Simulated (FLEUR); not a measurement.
**SmTl: which magnetic order is lowest**

Aim: find out whether SmTl carries moments, and which collinear order costs least.

Main program and level: FLEUR MaX-R8.1; PBE with U = 6.7 eV, J = 0.7 eV on Sm f; all-electron FLAPW, Dirac cores, scalar-relativistic bands.

## 1. Starting point

It takes space group Pm-3m (No. 221, cubic). Conventional cell: a = 3.830 Å, b = 3.830 Å, c = 3.830 Å, α = 90.00°, β = 90.00°, γ = 90.00°. Nearest to Sm lie 8 Tl at 3.32 Å. Nearest to Tl lie 8 Sm at 3.32 Å. Farther neighbours are not listed.

Structure file:

```xyz
2
Lattice="3.8300 0.0000 0.0000 0.0000 3.8300 0.0000 0.0000 0.0000 3.8300" Properties=species:S:1:pos:R:3 pbc="T T T"
Sm    0.0000    0.0000    0.0000
Tl    1.9150    1.9150    1.9150
```

## 2. Order 1, typed as ferro +

The parallel start comes first: it shows whether parallel moments hold. A Hubbard U acts on the open shell, since semilocal functionals spread its electrons too much.

The file n_mmp_mat seeds the f occupations with whole cubic orbitals by Hund's first rule, so that the U acts from the first pass. inpgen writes inp.xml from crystal.txt; cutoffs, mixing, functional, smearing and local orbitals are then set in the file. The k list default-1 (kpts.xml, not shown) is a Γ-centred 6×6×6 mesh; where the ranks do not divide the number of points, some are split in two of half the weight.

inp.xml

```
<?xml version="1.0" encoding="UTF-8" standalone="no"?>
<fleurInput fleurInputVersion="0.39">
   <comment>
      SmTl
   </comment>
   <calculationSetup>
      <cutoffs Kmax="3.6" Gmax="10.8" GmaxXC="10.8" numbands="0"/>
      <scfLoop itmax="130" minDistance="0.0001" maxIterBroyd="15" imix="Anderson" alpha="0.05" precondParam="0.0" spinf="2.0" sdNocoIR="T"/>
      <coreElectrons ctail="T" frcor="F" kcrel="0" coretail_lmax="0"/>
      <xcFunctional name="pbe" relativisticCorrections="F"/>
      <magnetism jspins="2"/>
      <soc l_soc="F" theta="0.0" phi="0.0" spav="F"/>
      <expertModes spex="0" secvar="F"/>
      <geometryOptimization l_f="F" forcealpha="1.0" forcemix="BFGS" epsdisp="0.00001" epsforce="0.00001"/>
      <ldaU l_linMix="F" mixParam="0.05" spinf="1.0"/>
   </calculationSetup>
   <cell>
      <bzIntegration valenceElectrons="29.0" mode="hist" fermiSmearingEnergy="0.00110248">
         <kPointListSelection listName="default-1"/>
         <xi:include xmlns:xi="http://www.w3.org/2001/XInclude" href="kpts.xml"> </xi:include>
      </bzIntegration>
      <xi:include xmlns:xi="http://www.w3.org/2001/XInclude" href="sym.xml"> </xi:include>
      <bulkLattice scale="1.0">
         <bravaisMatrix>
            <row-1>    7.2376510572179997     0.0000000000000000     0.0000000000000000</row-1>
            <row-2>    0.0000000000000000     7.2376510572179997     0.0000000000000000</row-2>
            <row-3>    0.0000000000000000     0.0000000000000000     7.2376510572179997</row-3>
         </bravaisMatrix>
      </bulkLattice>
   </cell>
   <atomSpecies>
      <species name="Samarium (5.000" element="Sm" atomicNumber="62">
         <mtSphere radius="2.8" gridPoints="925" logIncrement="0.014"/>
         <atomicCutoffs lmax="10" lnonsphr="8"/>
         <electronConfig flipSpins="F">
            <coreConfig>(1s1/2) (2s1/2) (2p1/2) (2p3/2) (3s1/2) (3p1/2) (3p3/2) (4s1/2) (3d3/2) (3d5/2) (4p1/2) (4p3/2) (4d3/2) (4d5/2)</coreConfig>
            <valenceConfig>(5s1/2) (5p1/2) (5p3/2) (6s1/2) (4f5/2) (4f7/2)</valenceConfig>
            <stateOccupation state="(4f5/2)" spinUp="2.0714285714286" spinDown="0.5"/>
            <stateOccupation state="(4f7/2)" spinUp="3.4285714285714" spinDown="0.0"/>
         </electronConfig>
         <energyParameters s="6" p="6" d="5" f="4"/>
         <ldaU l="3" U="6.7" J="0.7" l_amf="F"/>
         <lo type="SCLO" l="0" n="5" eDeriv="0"/>
         <lo type="SCLO" l="1" n="5" eDeriv="0"/>
      </species>
      <species name="Thallium (Tl)" element="Tl" atomicNumber="81">
         <mtSphere radius="2.8" gridPoints="925" logIncrement="0.015"/>
         <atomicCutoffs lmax="10" lnonsphr="8"/>
         <electronConfig flipSpins="F">
            <coreConfig>(1s1/2) (2s1/2) (2p1/2) (2p3/2) (3s1/2) (3p1/2) (3p3/2) (4s1/2) (3d3/2) (3d5/2) (4p1/2) (4p3/2) (5s1/2) (4d3/2) (4d5/2) (4f5/2) (4f7/2) (5p1/2) (5p3/2)</coreConfig>
            <valenceConfig>(6s1/2) (5d3/2) (5d5/2) (6p1/2) (6p3/2)</valenceConfig>
            <stateOccupation state="(6p1/2)" spinUp="0.166667" spinDown="0.166667"/>
            <stateOccupation state="(6p3/2)" spinUp="0.333333" spinDown="0.333333"/>
         </electronConfig>
         <energyParameters s="6" p="6" d="6" f="5"/>
         <lo type="SCLO" l="2" n="5" eDeriv="0"/>
      </species>
   </atomSpecies>
   <atomGroups>
      <atomGroup species="Samarium (5.000">
         <relPos label="                   1">.0000000000 .0000000000 .0000000000</relPos>
         <force calculate="T" relaxXYZ="TTT"/>
      </atomGroup>
      <atomGroup species="Thallium (Tl)">
         <relPos label="                   2">1.000/2.000 1.000/2.000 1.000/2.000</relPos>
         <force calculate="T" relaxXYZ="TTT"/>
      </atomGroup>
   </atomGroups>
   <output dos="F" band="F" slice="F">
      <bandDOS minEnergy="-.5*Htr" maxEnergy="0.5*Htr" sigma="0.015" storeEVData="T"/>
      <plotting iplot="0" polar="F">
         <plot TwoD="T" vec1="  1.0  0.0  0.0" vec2="  0.0  1.0  0.0" vec3="  0.0  0.0  1.0" zero="  0.0  0.0  0.0" file="plot"/>
      </plotting>
      <moessbauerParams electricFieldGradient="F" isomerShift="F" coreHyperfine="F" valenceHyperfine="F"/>
   </output>
</fleurInput>
```

crystal.txt

```
SmTl
&input film=F cartesian=F /
3.83000000000  0.00000000000  0.00000000000
0.00000000000  3.83000000000  0.00000000000
0.00000000000  0.00000000000  3.83000000000
1.8897261246
1.0 1.0 1.0

2
62 0.00000000000  0.00000000000  0.00000000000 : 5.000
81 0.50000000000  0.50000000000  0.50000000000

&kpt div1=6 div2=6 div3=6 gamma=T /
```

Launch:

```bash
$ OMP_NUM_THREADS=1 inpgen -f crystal.txt > inpgen.log  # inp.xml is then edited as shown
$ OMP_NUM_THREADS=1 mpirun -n 4 fleur_MPI > fleur.log
```

Output:

```text
Welcome to FLEUR        (www.flapw.de)
      MaX-Release 8.1          (www.max-centre.eu)

 ========== k-point set info ==========
 Selected k-point list: default-1
 k-point list type: mesh
 6 x 6 x 6
 Number of k points: 20

 ------------Calculation Setup---------------------------
 Number of MPI-tasks      :            4
 Number of PE/node        :            4
 Number of OMP-threads    :            1
 k-points in parallel     :            4
 pe's per k-point         :            1
 No of k-point loops      :            5
 Eigenvalue solver        :       lapack
 Number of basis functions:          332
 Approximate size of matrices (H+S) per k-point:         0.002 GB
 --------------------------------------------------------
 Iteration:     1   Distance:      27.45116652 me/bohr^3
 Iteration:     2   Distance:      24.50240664 me/bohr^3
 Iteration:     3   Distance:      48.51966785 me/bohr^3
 Iteration:     4   Distance:      48.31468979 me/bohr^3
 Invalid elements in DFT+U matrix after mixing:
 Reset of history
 Iteration:     5   Distance:      62.98844425 me/bohr^3
 Iteration:     6   Distance:      60.90716028 me/bohr^3
 Iteration:     7   Distance:      49.65011226 me/bohr^3
 Iteration:     8   Distance:      25.82066026 me/bohr^3
 Iteration:     9   Distance:      16.44479164 me/bohr^3
 Iteration:    10   Distance:       8.98018545 me/bohr^3
[... 17 iterations left out ...]
 Iteration:    28   Distance:       0.02515528 me/bohr^3
 Iteration:    29   Distance:       0.06032599 me/bohr^3
 Iteration:    30   Distance:       0.01416041 me/bohr^3
 Iteration:    31   Distance:       0.01643056 me/bohr^3
 Iteration:    32   Distance:       0.00282469 me/bohr^3
 Iteration:    33   Distance:       0.00239685 me/bohr^3
 Iteration:    34   Distance:       0.00176018 me/bohr^3
 Iteration:    35   Distance:       0.00015725 me/bohr^3
 Iteration:    36   Distance:       0.00016412 me/bohr^3
 Iteration:    37   Distance:       0.00005599 me/bohr^3

 ********************************************************************
 Run finished successfully
 Stop message:
   all done
 ********************************************************************

--- out.xml (last complete iteration) ---
<iteration numberForCurrentRun="   37" overallNumber="   37">
         [... left out ...]
         <bandgap value="0.0057487097" units="eV"/>
         <sumValenceSingleParticleEnergies value="-2.5788563461" units="Htr"/>
         <FermiEnergy value="0.3259954280" units="Htr"/>
         <valenceDensity>
            <mtCharges spin="1">
               <mtCharge atomType="1" total="10.0089370" s="1.0634517" p="2.9265306" d="0.2936687" f="5.7239828"/>
               <mtCharge atomType="2" total="5.9391573" s="0.6165503" p="0.4505167" d="4.8646592" f="0.0056336"/>
            </mtCharges>
            <mtCharges spin="2">
               <mtCharge atomType="1" total="4.1207296" s="1.0493600" p="2.8898914" d="0.1696693" f="0.0107270"/>
               <mtCharge atomType="2" total="5.8780273" s="0.6276078" p="0.3888340" d="4.8579649" f="0.0027826"/>
            </mtCharges>
            <spinDependentCharge spin="1" total="17.6192176" interstitial="1.6711233" mtSpheres="15.9480944"/>
            <spinDependentCharge spin="2" total="11.3807824" interstitial="1.3820255" mtSpheres="9.9987569"/>
            <totalCharge value="29.0000000000"/>
         </valenceDensity>
         [... left out ...]
         <allElectronCharges>
            <spinDependentCharge spin="1" total="74.6192176" interstitial="1.6721713" mtSpheres="72.9470463"/>
            <spinDependentCharge spin="2" total="68.3807824" interstitial="1.3830731" mtSpheres="66.9977092"/>
            <totalCharge value="142.9999999735"/>
         </allElectronCharges>
         <magneticMomentsInMTSpheres units="muBohr">
            <globalMagMoment atomType="1" vec="0.00000   0.00000   5.88821"/>
            <localMagMoment atomType="1" vec="0.00000   0.00000   5.88821"/>
            <globalMagMoment atomType="2" vec="0.00000   0.00000   0.06113"/>
            <localMagMoment atomType="2" vec="0.00000   0.00000   0.06113"/>
         </magneticMomentsInMTSpheres>
         <moessbauerParams unitsHFF="kG" unitsIS="e/bohr^3" unitsEFG="Htr/bohr^2">
         </moessbauerParams>
         <totalEnergy value="   -30723.6201168931" units="Htr">
            <sumOfEigenvalues value="   -18938.0457349160">
               <coreElectrons value="-18935.4668785699"/>
               <valenceElectrons value="-2.5788563461"/>
            </sumOfEigenvalues>
            <densityCoulombPotentialIntegral value="-52963.5926608331"/>
            <densityEffectivePotentialIntegral value="-53773.1027858312"/>
            <chargeDenXCDenIntegral value="-618.8632234572"/>
            <FockExchangeEnergyValence value="0.0000000000"/>
            <FockExchangeEnergyCore value="0.0000000000"/>
            <atomTypeDependentContributions atomType="1">
               <electronNucleiInteractionDifferentMTs value="12771.3700783075"/>
               <MadelungTerm value="-28.6059782917"/>
            </atomTypeDependentContributions>
            <atomTypeDependentContributions atomType="2">
               <electronNucleiInteractionDifferentMTs value="25628.1599687040"/>
               <MadelungTerm value="-30.4244242786"/>
            </atomTypeDependentContributions>
            <dftUCorrection value="-0.5428356472"/>
            <tkbTimesEntropy value="0.0017025949"/>
            <freeEnergy value="-30723.6218194880"/>
            <extrapolationTo0K value="-30723.6209681905"/>
         </totalEnergy>
         <ldaUDensityMatrix>
            <densityMatrixFor spin="1" atomType="1" uIndex="1" l="3" U="6.70000000" J="0.70000000">
               (+0.74515,+0.00000) (+0.00000,+0.00000) (+0.00000,+0.00000) (+0.00000,+0.00000) (-0.18607,+0.00000) (+0.00000,+0.00000) (+0.00000,+0.00000)
               (+0.00000,+0.00000) (+0.97509,+0.00000) (+0.00000,+0.00000) (+0.00000,+0.00000) (+0.00000,+0.00000) (+0.01028,+0.00000) (+0.00000,+0.00000)
               (+0.00000,+0.00000) (+0.00000,+0.00000) (+0.84124,+0.00000) (+0.00000,+0.00000) (+0.00000,+0.00000) (+0.00000,+0.00000) (-0.18607,+0.00000)
               (+0.00000,+0.00000) (+0.00000,+0.00000) (+0.00000,+0.00000) (+0.60102,+0.00000) (+0.00000,+0.00000) (+0.00000,+0.00000) (+0.00000,+0.00000)
               (-0.18607,+0.00000) (+0.00000,+0.00000) (+0.00000,+0.00000) (+0.00000,+0.00000) (+0.84124,+0.00000) (+0.00000,+0.00000) (+0.00000,+0.00000)
               (+0.00000,+0.00000) (+0.01028,+0.00000) (+0.00000,+0.00000) (+0.00000,+0.00000) (+0.00000,+0.00000) (+0.97509,+0.00000) (+0.00000,+0.00000)
               (+0.00000,+0.00000) (+0.00000,+0.00000) (-0.18607,+0.00000) (+0.00000,+0.00000) (+0.00000,+0.00000) (+0.00000,+0.00000) (+0.74515,+0.00000)
            </densityMatrixFor>
            <densityMatrixFor spin="2" atomType="1" uIndex="1" l="3" U="6.70000000" J="0.70000000">
               (+0.00128,+0.00000) (+0.00000,+0.00000) (+0.00000,+0.00000) (+0.00000,+0.00000) (-0.00045,+0.00000) (+0.00000,+0.00000) (+0.00000,+0.00000)
               (+0.00000,+0.00000) (+0.00210,+0.00000) (+0.00000,+0.00000) (+0.00000,+0.00000) (+0.00000,+0.00000) (-0.00025,+0.00000) (+0.00000,+0.00000)
               (+0.00000,+0.00000) (+0.00000,+0.00000) (+0.00151,+0.00000) (+0.00000,+0.00000) (+0.00000,+0.00000) (+0.00000,+0.00000) (-0.00045,+0.00000)
               (+0.00000,+0.00000) (+0.00000,+0.00000) (+0.00000,+0.00000) (+0.00094,+0.00000) (+0.00000,+0.00000) (+0.00000,+0.00000) (+0.00000,+0.00000)
               (-0.00045,+0.00000) (+0.00000,+0.00000) (+0.00000,+0.00000) (+0.00000,+0.00000) (+0.00151,+0.00000) (+0.00000,+0.00000) (+0.00000,+0.00000)
               (+0.00000,+0.00000) (-0.00025,+0.00000) (+0.00000,+0.00000) (+0.00000,+0.00000) (+0.00000,+0.00000) (+0.00210,+0.00000) (+0.00000,+0.00000)
               (+0.00000,+0.00000) (+0.00000,+0.00000) (-0.00045,+0.00000) (+0.00000,+0.00000) (+0.00000,+0.00000) (+0.00000,+0.00000) (+0.00128,+0.00000)
            </densityMatrixFor>
         </ldaUDensityMatrix>
         <ldaUDensityMatrixConvergence>
            <distance spin="1" distance="0.000005"/>
            <distance spin="2" distance="0.000000"/>
         </ldaUDensityMatrixConvergence>
         <densityConvergence units="me/bohr^3">
            <chargeDensity spin="1" distance="0.0000468865"/>
            <chargeDensity spin="2" distance="0.0000202237"/>
            <overallChargeDensity distance="0.0000559860"/>
            <spinDensity distance="0.0000456098"/>
         </densityConvergence>
      </iteration>
```

It took 26 s on 4 MPI ranks of Intel Xeon Platinum 8488C (Sapphire Rapids), shared host; peak memory 0.27 GiB; 1.7 min of CPU time.

Numbers from this step:

| Property | Result |
| --- | --- |
| free energy | -836032.3402 eV |
| program's band gap on this mesh (in a metal only a level spacing) | 0.005749 eV |
| magnetization | 6.238 μB |
| final state | ferromagnetic |
| largest moment | 5.888 μB |

After 37 cycles the largest moment stands at 5.89 μB.

## 3. Start 2: antiferro q=(0,1/2,1/2) +-

An opposed order shows whether neighbours prefer unlike signs.

This order needs a doubled cell of 4 atoms. The mesh is halved along the doubled vector, so that both cells sample the same points. The k list default-1 (kpts.xml, not shown) is a Γ-centred 6×3×6 mesh.

Edit inp.xml of step 2 so:

```diff
@@ -17,3 +17,3 @@
    <cell>
-      <bzIntegration valenceElectrons="29.0" mode="hist" fermiSmearingEnergy="0.00110248">
+      <bzIntegration valenceElectrons="58.0" mode="hist" fermiSmearingEnergy="0.00110248">
          <kPointListSelection listName="default-1"/>
@@ -25,4 +25,4 @@
             <row-1>    7.2376510572179997     0.0000000000000000     0.0000000000000000</row-1>
-            <row-2>    0.0000000000000000     7.2376510572179997     0.0000000000000000</row-2>
-            <row-3>    0.0000000000000000     0.0000000000000000     7.2376510572179997</row-3>
+            <row-2>    0.0000000000000000    14.4753021144359995     0.0000000000000000</row-2>
+            <row-3>    0.0000000000000000     7.2376510572179997     7.2376510572179997</row-3>
          </bravaisMatrix>
@@ -39,2 +39,16 @@
             <stateOccupation state="(4f7/2)" spinUp="3.4285714285714" spinDown="0.0"/>
+         </electronConfig>
+         <energyParameters s="6" p="6" d="5" f="4"/>
+         <ldaU l="3" U="6.7" J="0.7" l_amf="F"/>
+         <lo type="SCLO" l="0" n="5" eDeriv="0"/>
+         <lo type="SCLO" l="1" n="5" eDeriv="0"/>
+      </species>
+      <species name="Samarium (-5.000" element="Sm" atomicNumber="62">
+         <mtSphere radius="2.8" gridPoints="925" logIncrement="0.014"/>
+         <atomicCutoffs lmax="10" lnonsphr="8"/>
+         <electronConfig flipSpins="F">
+            <coreConfig>(1s1/2) (2s1/2) (2p1/2) (2p3/2) (3s1/2) (3p1/2) (3p3/2) (4s1/2) (3d3/2) (3d5/2) (4p1/2) (4p3/2) (4d3/2) (4d5/2)</coreConfig>
+            <valenceConfig>(5s1/2) (5p1/2) (5p3/2) (6s1/2) (4f5/2) (4f7/2)</valenceConfig>
+            <stateOccupation state="(4f5/2)" spinUp="0.5" spinDown="2.0714285714286"/>
+            <stateOccupation state="(4f7/2)" spinUp="0.0" spinDown="3.4285714285714"/>
          </electronConfig>
@@ -63,4 +77,9 @@
       </atomGroup>
+      <atomGroup species="Samarium (-5.000">
+         <relPos label="                   2">.0000000000 1.000/2.000 .0000000000</relPos>
+         <force calculate="T" relaxXYZ="TTT"/>
+      </atomGroup>
       <atomGroup species="Thallium (Tl)">
-         <relPos label="                   2">1.000/2.000 1.000/2.000 1.000/2.000</relPos>
+         <relPos label="                   3">1.000/2.000 .0000000000 1.000/2.000</relPos>
+         <relPos label="                   4">1.000/2.000 1.000/2.000 1.000/2.000</relPos>
          <force calculate="T" relaxXYZ="TTT"/>
```

crystal.txt

```
SmTl
&input film=F cartesian=F /
3.83000000000  0.00000000000  0.00000000000
0.00000000000  7.66000000000  0.00000000000
0.00000000000  3.83000000000  3.83000000000
1.8897261246
1.0 1.0 1.0

4
62 0.00000000000  0.00000000000  0.00000000000 : 5.000
62 0.00000000000  0.50000000000  0.00000000000 : -5.000
81 0.50000000000  0.00000000000  0.50000000000
81 0.50000000000  0.50000000000  0.50000000000

&kpt div1=6 div2=3 div3=6 gamma=T /
```

Output:

```text
[banner, memory and clock lines left out]
Welcome to FLEUR        (www.flapw.de)
      MaX-Release 8.1          (www.max-centre.eu)

 ========== k-point set info ==========
 Selected k-point list: default-1
 k-point list type: mesh
 6 x 3 x 6
 Number of k points: 32

 [... set-up left out ...]
 Iteration:     1   Distance:      33.41409547 me/bohr^3
 Iteration:     2   Distance:      30.77463930 me/bohr^3
 Iteration:     3   Distance:      21.51611230 me/bohr^3
 Iteration:     4   Distance:      49.92590939 me/bohr^3
 Iteration:     5   Distance:      48.29565443 me/bohr^3
 Invalid elements in DFT+U matrix after mixing:
 Reset of history
 Iteration:     6   Distance:      51.95001583 me/bohr^3
 Iteration:     7   Distance:      38.21835472 me/bohr^3
 Iteration:     8   Distance:      25.57444942 me/bohr^3
[... lines left out ...]
[... 110 iterations left out ...]
[... lines left out ...]
 Iteration:   125   Distance:      15.50080922 me/bohr^3
 Iteration:   126   Distance:      19.00793914 me/bohr^3
 Iteration:   127   Distance:      16.84082723 me/bohr^3
 Iteration:   128   Distance:      16.82455210 me/bohr^3
 Iteration:   129   Distance:      16.66934892 me/bohr^3
 Iteration:   130   Distance:      16.44258719 me/bohr^3

 ********************************************************************
 Run finished successfully
 Stop message:
   all done
 ********************************************************************

--- out.xml (last complete iteration) ---
<iteration numberForCurrentRun="  130" overallNumber="  130">
         [... left out ...]
         <bandgap value="0.0021747440" units="eV"/>
         <sumValenceSingleParticleEnergies value="-8.0141418791" units="Htr"/>
         <FermiEnergy value="0.3241118555" units="Htr"/>
         [... left out ...]
         <magneticMomentsInMTSpheres units="muBohr">
            <globalMagMoment atomType="1" vec="0.00000   0.00000   5.96351"/>
            <globalMagMoment atomType="2" vec="0.00000   0.00000  -5.22812"/>
            <globalMagMoment atomType="3" vec="0.00000   0.00000   0.00258"/>
         </magneticMomentsInMTSpheres>
         [... left out ...]
         <totalEnergy value="   -61447.3467611060" units="Htr">
            <sumOfEigenvalues value="   -37895.8058427869">
               <coreElectrons value="-37887.7917009079"/>
               <valenceElectrons value="-8.0141418791"/>
            </sumOfEigenvalues>
         [... left out ...]
            <freeEnergy value="-61447.3478610740"/>
            <extrapolationTo0K value="-61447.3473110900"/>
         </totalEnergy>
         [... left out ...]
         <ldaUDensityMatrixConvergence>
            <distance spin="1" distance="2.818723"/>
            <distance spin="2" distance="0.131465"/>
         </ldaUDensityMatrixConvergence>
         <densityConvergence units="me/bohr^3">
            <chargeDensity spin="1" distance="16.3525547133"/>
            <chargeDensity spin="2" distance="0.8971856346"/>
            <overallChargeDensity distance="16.3114469616"/>
            <spinDensity distance="16.4425871884"/>
         </densityConvergence>
      </iteration>
```

Run time: 7 min. Hardware: 4 MPI ranks; peak memory 0.46 GiB.

The run stopped without converging, so none of its numbers is a property of the system.

After 130 cycles the density distance stands at 16 me/bohr³, far over its least value of 1.2: the cycles have run away.

(Continued in part 2 of 2.)

[Logs and program files are shortened in this print: banners, set-up blocks, solver, clock and traceback lines can be left out without a mark of their own.]

[Logs are printed without paths, hosts, clocks, repeated set-up lines and the standing remarks that a program may print on its own settings, such as how far it seeks lower states.]

[Hosts, paths, dates, database ids (printed as entryN), source tags and the programs' standing remarks are cut or masked in the printed files.]

[Where a cell is said to come from a database of computed structures, the database is the Materials Project.]
